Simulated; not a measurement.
Input (B3LYP/6-31G*):

Input for the program:
```yaml
crystal:
  periodic: [false, false, false]
  atoms:
    - {symbol: C, position_ang: [-0.47352613, 1.40307891, -0.53079906]}
    - {symbol: C, position_ang: [-0.38818271, -0.11907845, -0.36161500]}
    - {symbol: C, position_ang: [-1.70741293, -0.70787642, 0.15455121]}
    - {symbol: C, position_ang: [0.77730711, -0.50342641, 0.56211623]}
    - {symbol: N, position_ang: [2.05633009, -0.09169680, 0.03135398]}
    - {symbol: H, position_ang: [0.48020048, 1.80611409, -0.88558625]}
    - {symbol: H, position_ang: [-0.71472846, 1.88986723, 0.42420692]}
    - {symbol: H, position_ang: [-1.25374613, 1.67775757, -1.25023221]}
    - {symbol: H, position_ang: [-0.17006504, -0.56027878, -1.34481101]}
    - {symbol: H, position_ang: [-1.65813129, -1.80078369, 0.23727137]}
    - {symbol: H, position_ang: [-2.53792818, -0.46100864, -0.51654598]}
    - {symbol: H, position_ang: [-1.95608754, -0.30901089, 1.14711514]}
    - {symbol: H, position_ang: [0.78137791, -1.59792779, 0.73161705]}
    - {symbol: H, position_ang: [0.61986775, -0.06368338, 1.56741594]}
    - {symbol: H, position_ang: [2.76581785, -0.37535401, 0.72455098]}
basis:
  gaussian:
    orbitals: 6-31G*
hamiltonian:
  xc: {name: B3LYP}
magnetization: {spin_polarized: true, initial_magnetization: 1}
phonons: {temperatures: {t_min: 298.15, t_max: 298.15, t_step: 100}}
```

Output:

```
Functional definition: B3LYP
integrals: 0.05 GiB planned
1165 factors; integrals over basis functions are off by at most 4.1e-4 eV
mean field: 0.59 GiB planned
mean field evaluation 1: about -5791.2553 eV, gradient 4.2e1 eV
mean field evaluation 2: about -5787.9134 eV, gradient 4.9e1 eV
mean field evaluation 4: about -5799.7272 eV, gradient 1.7e0 eV
mean field evaluation 8: about -5799.7507 eV, gradient 7.0e-2 eV
mean field evaluation 16: about -5799.7508 eV, gradient 1.5e-4 eV
mean field -5799.75076086 eV, -213.1369092494 hartree, gradient 2.3e-5 eV, S^2 0.753329; 0 other end points of the search recorded, 0 dependent functions left out
the calculation of the forces begins
reference -5799.75096395 eV, -213.1369167128 hartree; 21, 20 occupied and 74, 75 virtual orbitals, 1165 factors
these checks for a lower state are left out or cut short: stability, starts, cluster_reference, orbital_swaps, neighbouring_geometries, increment
integrals: 0.05 GiB planned
1165 factors; integrals over basis functions are off by at most 4.1e-4 eV
mean field: 0.59 GiB planned
mean field -5799.75058189 eV, -213.1369026722 hartree, gradient 1.3e-6 eV, S^2 0.753328; 0 other end points of the search recorded, 0 dependent functions left out
the calculation of the forces begins
reference -5799.75078500 eV, -213.1369101363 hartree; 21, 20 occupied and 74, 75 virtual orbitals, 1165 factors
these checks for a lower state are left out or cut short: stability, starts, cluster_reference, orbital_swaps, neighbouring_geometries, increment
integrals: 0.05 GiB planned
1165 factors; integrals over basis functions are off by at most 4.1e-4 eV
mean field: 0.59 GiB planned
mean field evaluation 32: about -5799.7506 eV, gradient 1.3e-6 eV
mean field -5799.75058215 eV, -213.1369026819 hartree, gradient 1.3e-6 eV, S^2 0.753329; 0 other end points of the search recorded, 0 dependent functions left out
the calculation of the forces begins
reference -5799.75078522 eV, -213.1369101447 hartree; 21, 20 occupied and 74, 75 virtual orbitals, 1165 factors
these checks for a lower state are left out or cut short: stability, starts, cluster_reference, orbital_swaps, neighbouring_geometries, increment
integrals: 0.05 GiB planned
1165 factors; integrals over basis functions are off by at most 4.1e-4 eV
mean field: 0.59 GiB planned
mean field -5799.75061662 eV, -213.1369039487 hartree, gradient 1.7e-6 eV, S^2 0.753329; 0 other end points of the search recorded, 0 dependent functions left out
the calculation of the forces begins
reference -5799.75081970 eV, -213.1369114117 hartree; 21, 20 occupied and 74, 75 virtual orbitals, 1165 factors
these checks for a lower state are left out or cut short: stability, starts, cluster_reference, orbital_swaps, neighbouring_geometries, increment
integrals: 0.05 GiB planned
1165 factors; integrals over basis functions are off by at most 4.1e-4 eV
mean field: 0.59 GiB planned
mean field -5799.75061927 eV, -213.1369040461 hartree, gradient 1.5e-6 eV, S^2 0.753328; 0 other end points of the search recorded, 0 dependent functions left out
the calculation of the forces begins
reference -5799.75082237 eV, -213.1369115099 hartree; 21, 20 occupied and 74, 75 virtual orbitals, 1165 factors
these checks for a lower state are left out or cut short: stability, starts, cluster_reference, orbital_swaps, neighbouring_geometries, increment
integrals: 0.05 GiB planned
1165 factors; integrals over basis functions are off by at most 4.1e-4 eV
mean field: 0.59 GiB planned
mean field -5799.75058762 eV, -213.1369028828 hartree, gradient 2.4e-6 eV, S^2 0.753329; 0 other end points of the search recorded, 0 dependent functions left out
the calculation of the forces begins
reference -5799.75079069 eV, -213.1369103457 hartree; 21, 20 occupied and 74, 75 virtual orbitals, 1165 factors
these checks for a lower state are left out or cut short: stability, starts, cluster_reference, orbital_swaps, neighbouring_geometries, increment
integrals: 0.05 GiB planned
1165 factors; integrals over basis functions are off by at most 4.1e-4 eV
mean field: 0.59 GiB planned
mean field -5799.75058637 eV, -213.1369028368 hartree, gradient 2.6e-6 eV, S^2 0.753328; 0 other end points of the search recorded, 0 dependent functions left out
the calculation of the forces begins
reference -5799.75078947 eV, -213.1369103008 hartree; 21, 20 occupied and 74, 75 virtual orbitals, 1165 factors
these checks for a lower state are left out or cut short: stability, starts, cluster_reference, orbital_swaps, neighbouring_geometries, increment
integrals: 0.05 GiB planned
1165 factors; integrals over basis functions are off by at most 4.1e-4 eV
mean field: 0.59 GiB planned
mean field -5799.75061736 eV, -213.1369039757 hartree, gradient 2.0e-6 eV, S^2 0.753328; 0 other end points of the search recorded, 0 dependent functions left out
[...]
mean field -5799.75074476 eV, -213.1369086576 hartree, gradient 1.7e-6 eV, S^2 0.753327; 0 other end points of the search recorded, 0 dependent functions left out
the calculation of the forces begins
reference -5799.75094784 eV, -213.1369161207 hartree; 21, 20 occupied and 74, 75 virtual orbitals, 1165 factors
these checks for a lower state are left out or cut short: stability, starts, cluster_reference, orbital_swaps, neighbouring_geometries, increment
integrals: 0.05 GiB planned
1165 factors; integrals over basis functions are off by at most 4.1e-4 eV
mean field: 0.59 GiB planned
mean field -5799.75074079 eV, -213.1369085118 hartree, gradient 1.7e-6 eV, S^2 0.753330; 0 other end points of the search recorded, 0 dependent functions left out
the calculation of the forces begins
reference -5799.75094389 eV, -213.1369159756 hartree; 21, 20 occupied and 74, 75 virtual orbitals, 1165 factors
these checks for a lower state are left out or cut short: stability, starts, cluster_reference, orbital_swaps, neighbouring_geometries, increment
integrals: 0.05 GiB planned
1165 factors; integrals over basis functions are off by at most 4.1e-4 eV
mean field: 0.59 GiB planned
mean field -5799.75073457 eV, -213.1369082831 hartree, gradient 2.7e-6 eV, S^2 0.753329; 0 other end points of the search recorded, 0 dependent functions left out
the calculation of the forces begins
reference -5799.75093765 eV, -213.1369157463 hartree; 21, 20 occupied and 74, 75 virtual orbitals, 1165 factors
these checks for a lower state are left out or cut short: stability, starts, cluster_reference, orbital_swaps, neighbouring_geometries, increment
integrals: 0.05 GiB planned
1165 factors; integrals over basis functions are off by at most 4.1e-4 eV
mean field: 0.59 GiB planned
mean field evaluation 512: about -5799.7507 eV, gradient 2.0e-6 eV
mean field -5799.75073351 eV, -213.1369082444 hartree, gradient 2.0e-6 eV, S^2 0.753329; 0 other end points of the search recorded, 0 dependent functions left out
the calculation of the forces begins
reference -5799.75093661 eV, -213.1369157079 hartree; 21, 20 occupied and 74, 75 virtual orbitals, 1165 factors
these checks for a lower state are left out or cut short: stability, starts, cluster_reference, orbital_swaps, neighbouring_geometries, increment
integrals: 0.05 GiB planned
1165 factors; integrals over basis functions are off by at most 4.1e-4 eV
mean field: 0.59 GiB planned
mean field -5799.75068214 eV, -213.1369063565 hartree, gradient 1.9e-6 eV, S^2 0.753333; 0 other end points of the search recorded, 0 dependent functions left out
the calculation of the forces begins
reference -5799.75088525 eV, -213.1369138207 hartree; 21, 20 occupied and 74, 75 virtual orbitals, 1165 factors
these checks for a lower state are left out or cut short: stability, starts, cluster_reference, orbital_swaps, neighbouring_geometries, increment
integrals: 0.05 GiB planned
1165 factors; integrals over basis functions are off by at most 4.1e-4 eV
mean field: 0.59 GiB planned
mean field -5799.75068221 eV, -213.1369063589 hartree, gradient 1.6e-6 eV, S^2 0.753324; 0 other end points of the search recorded, 0 dependent functions left out
the calculation of the forces begins
reference -5799.75088528 eV, -213.1369138216 hartree; 21, 20 occupied and 74, 75 virtual orbitals, 1165 factors
these checks for a lower state are left out or cut short: stability, starts, cluster_reference, orbital_swaps, neighbouring_geometries, increment
integrals: 0.05 GiB planned
1165 factors; integrals over basis functions are off by at most 4.1e-4 eV
mean field: 0.59 GiB planned
mean field -5799.75069111 eV, -213.1369066861 hartree, gradient 2.6e-6 eV, S^2 0.753334; 0 other end points of the search recorded, 0 dependent functions left out
the calculation of the forces begins
reference -5799.75089420 eV, -213.1369141497 hartree; 21, 20 occupied and 74, 75 virtual orbitals, 1165 factors
these checks for a lower state are left out or cut short: stability, starts, cluster_reference, orbital_swaps, neighbouring_geometries, increment
integrals: 0.05 GiB planned
1165 factors; integrals over basis functions are off by at most 4.1e-4 eV
mean field: 0.59 GiB planned
mean field -5799.75069348 eV, -213.1369067731 hartree, gradient 2.6e-6 eV, S^2 0.753323; 0 other end points of the search recorded, 0 dependent functions left out
the calculation of the forces begins
reference -5799.75089657 eV, -213.1369142364 hartree; 21, 20 occupied and 74, 75 virtual orbitals, 1165 factors
these checks for a lower state are left out or cut short: stability, starts, cluster_reference, orbital_swaps, neighbouring_geometries, increment
integrals: 0.05 GiB planned
1165 factors; integrals over basis functions are off by at most 4.1e-4 eV
mean field: 0.59 GiB planned
mean field -5799.75074775 eV, -213.1369087676 hartree, gradient 2.5e-6 eV, S^2 0.753327; 0 other end points of the search recorded, 0 dependent functions left out
the calculation of the forces begins
reference -5799.75095085 eV, -213.1369162312 hartree; 21, 20 occupied and 74, 75 virtual orbitals, 1165 factors
these checks for a lower state are left out or cut short: stability, starts, cluster_reference, orbital_swaps, neighbouring_geometries, increment
integrals: 0.05 GiB planned
1165 factors; integrals over basis functions are off by at most 4.1e-4 eV
mean field: 0.59 GiB planned
mean field evaluation 544: about -5799.7507 eV, gradient 4.6e-2 eV
mean field -5799.75075018 eV, -213.1369088567 hartree, gradient 2.9e-6 eV, S^2 0.753331; 0 other end points of the search recorded, 0 dependent functions left out
the calculation of the forces begins
reference -5799.75095326 eV, -213.1369163199 hartree; 21, 20 occupied and 74, 75 virtual orbitals, 1165 factors
these checks for a lower state are left out or cut short: stability, starts, cluster_reference, orbital_swaps, neighbouring_geometries, increment
integrals: 0.05 GiB planned
1165 factors; integrals over basis functions are off by at most 4.1e-4 eV
mean field: 0.59 GiB planned
mean field -5799.75070242 eV, -213.1369071016 hartree, gradient 1.5e-6 eV, S^2 0.753333; 0 other end points of the search recorded, 0 dependent functions left out
the calculation of the forces begins
reference -5799.75090551 eV, -213.1369145651 hartree; 21, 20 occupied and 74, 75 virtual orbitals, 1165 factors
these checks for a lower state are left out or cut short: stability, starts, cluster_reference, orbital_swaps, neighbouring_geometries, increment
integrals: 0.05 GiB planned
1165 factors; integrals over basis functions are off by at most 4.1e-4 eV
mean field: 0.59 GiB planned
mean field -5799.75070247 eV, -213.1369071035 hartree, gradient 1.9e-6 eV, S^2 0.753324; 0 other end points of the search recorded, 0 dependent functions left out
the calculation of the forces begins
reference -5799.75090556 eV, -213.1369145668 hartree; 21, 20 occupied and 74, 75 virtual orbitals, 1165 factors
Total energy: -5799.75096395 eV, -213.1369167128 hartree
Atom 0 at    -0.473526     1.403079    -0.530799 Å, force     0.000041    -0.000709     0.000361 eV/Å
Atom 1 at    -0.388183    -0.119078    -0.361615 Å, force     0.001614    -0.000567    -0.000380 eV/Å
Atom 2 at    -1.707413    -0.707876     0.154551 Å, force     0.000138     0.000594     0.000143 eV/Å
Atom 3 at     0.777307    -0.503426     0.562116 Å, force    -0.000644    -0.000532    -0.000867 eV/Å
Atom 4 at     2.056330    -0.091697     0.031354 Å, force    -0.001129     0.000766     0.001003 eV/Å
Atom 5 at     0.480200     1.806114    -0.885586 Å, force    -0.000202    -0.000245     0.000173 eV/Å
Atom 6 at    -0.714728     1.889867     0.424207 Å, force    -0.000047     0.000341    -0.000004 eV/Å
Atom 7 at    -1.253746     1.677758    -1.250232 Å, force     0.000118    -0.000187     0.000145 eV/Å
Atom 8 at    -0.170065    -0.560279    -1.344811 Å, force    -0.000391    -0.000102    -0.000312 eV/Å
Atom 9 at    -1.658131    -1.800784     0.237271 Å, force     0.000092     0.000171     0.000082 eV/Å
Atom 10 at    -2.537928    -0.461009    -0.516546 Å, force     0.000262    -0.000104     0.000063 eV/Å
Atom 11 at    -1.956088    -0.309011     1.147115 Å, force    -0.000250     0.000037     0.000097 eV/Å
Atom 12 at     0.781378    -1.597928     0.731617 Å, force     0.000141     0.000832    -0.000318 eV/Å
Atom 13 at     0.619868    -0.063683     1.567416 Å, force     0.000788     0.000217    -0.000131 eV/Å
Atom 14 at     2.765818    -0.375354     0.724551 Å, force    -0.000532    -0.000512    -0.000055 eV/Å
Dipole moment:    -0.084023    -0.176841     0.292446 e Å
Vibrations: 130.30 227.75 246.13 261.44 309.24 349.63 410.78 491.66 797.22 836.03 938.36 944.74 977.63 1057.61 1083.90 1110.65 1203.51 1241.91 1260.75 1352.56 1383.35 1424.68 1429.96 1443.44 1463.28 1520.33 1522.25 1533.36 1542.00 2927.39 2948.03 3029.46 3033.26 3039.37 3094.79 3100.78 3110.58 3129.67 3356.98 cm⁻¹, zero-point energy 3.673947 eV
```

The blocks after the first are displaced geometries, from whose forces the wavenumbers follow.
